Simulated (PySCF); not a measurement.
Gas-phase reaction: BH + NH = HBNH

Method: PySCF energies (xtb for GFN2) plus ideal-gas RRHO corrections (1 bar). † marks an energy on the PBE0/def2-TZVP geometry and frequencies; other levels use their own. MP2 and CCSD(T) freeze the core. 6-31G* has spherical d functions here. Open shells (unrestricted): NH (multiplicity 3); the rest are closed-shell singlets. GFN2 has no spin-polarisation term. B3LYP is the form with VWN-RPA correlation. HBNH: computed as isolated molecules; such fragments, hydroxides, amides, oligomers or adducts are transient or little studied in the gas. MP2 isn't extrapolated to the basis-set limit; its ΔH°(298 K) is -785.5 kJ in def2-SVP and -788.1 kJ in def2-TZVPP. CCSD(T) isn't extrapolated to the basis-set limit; its ΔH°(298 K) is -723.6 kJ in def2-SVP and -722.9 kJ in def2-TZVPP. The harmonic model lacks anharmonicity and excited electronic states, which grow with temperature; levels with a mode under 35 cm⁻¹ are left out.

| level | ΔE electronic, kJ | ΔH°(298 K), kJ | ΔS°(298 K), J/K | ΔG°(1000 K), kJ |
|---|---|---|---|---|
| B3LYP/6-31G* | -774 | -748 | -143 | -602 |
| CCSD(T)/def2-TZVPP† | -749 | -723 | -143 | -578 |
| GFN2-xTB | -1067 | -1044 | -140 | -903 |
| MP2/def2-TZVPP† | -814 | -788 | -143 | -643 |
| PBE/def2-TZVP† | -819 | -793 | -143 | -648 |
| PBE0/def2-SVP† | -807 | -781 | -143 | -636 |
ΔH° is lowest at GFN2-xTB and highest at CCSD(T)/def2-TZVPP†. No reference value is set beside these.
